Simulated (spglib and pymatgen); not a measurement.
NaDyO₂ in R-3m

Space group R-3m, hexagonal axes (No. 166); a = b = 3.397 Å, c = 16.424 Å, α = β = 90.00°, γ = 120.00°

```
atom  site  symmetry       x       y       z
----  ----  --------  ------  ------  ------
Na      3a       -3m  0.0000  0.0000  0.0000
Dy      3b       -3m  0.0000  0.0000  0.5000
O       6c        3m  0.0000  0.0000  0.2381
```

Q: Do the factor-group analysis of the Γ-point phonons.

A: Point group -3m, 4 atoms in the primitive cell, 12 modes. Γ = A1g + Eg + 3A2u + 3Eu. Acoustic: A2u + Eu. IR active: 2A2u + 2Eu. Raman active: A1g + Eg. Silent: none. (Labels as in phonopy's character tables, standard setting.)

Coordinates from mp-1101653 of the Materials Project (computed, not measured). By spglib and pymatgen, symprec 0.01 Å.
